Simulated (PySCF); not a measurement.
C3H11ClSi2, SMILES CC[Si@@](C)([SiH3])Cl.

The structure is a stationary point at r2SCAN-D4/def2-SVP. The structure was generated by enumeration; whether it is a known compound was not checked. One conformer was computed; it need not be the lowest.

The numbers are results of PBE0/def2-TZVP in PySCF, not measurements.

Isolated molecule, no solvent.

```
Item                                                                                                           Value
---------------------------------------------------------------------------------------------  ---------------------
total energy                                                                                     -1159.72650 hartree
highest occupied level                                                                                      -7.71 eV
lowest empty level                                                                                           0.02 eV
orbital gap                                                                                                  7.74 eV
dipole moment                                                                                                 2.14 D
quadrupole, principal values (traceless, Buckingham form, about the centre of nuclear charge)  -3.69, 0.41, 3.28 D·Å
```
